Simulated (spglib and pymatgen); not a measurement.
BaNd₂CoO₅ structure problem

```yaml
crystal:
  lattice:
    - [-1.90465, 2.98450, 5.92953]
    - [1.90465, -2.98450, 5.92953]
    - [1.90465, 2.98450, -5.92953]
  atoms:
    - { symbol: Ba, position: [0.00000, 0.00000, 0.00000] }
    - { symbol: Nd, position: [0.29738, 0.79738, 0.50000] }
    - { symbol: Nd, position: [0.70262, 0.20262, 0.50000] }
    - { symbol: Co, position: [0.50000, 0.50000, 0.00000] }
    - { symbol: O, position: [0.59703, 0.35426, 0.24277] }
    - { symbol: O, position: [0.40297, 0.64574, 0.75723] }
    - { symbol: O, position: [0.11149, 0.35426, 0.75723] }
    - { symbol: O, position: [0.88851, 0.64574, 0.24277] }
    - { symbol: O, position: [0.50000, 0.00000, 0.50000] }
```

Problem. Compute the reciprocal basis b1, b2, b3 (a_i·b_j = 2π δ_ij).

Solution. rows in 1/Å:
```
0.0000  1.0526  0.5298
1.6494  0.0000  0.5298
1.6494  1.0526  0.0000
```

Zone volume 1.840 Å⁻³.

Problem. How many irreducible k-points remain of a Γ-centred 7×7×7 mesh, with time reversal?

Solution. 64 of 343.

Structure: Materials Project mp-19118, relaxed with DFT. Analysis: spglib and pymatgen, 0.01 Å.
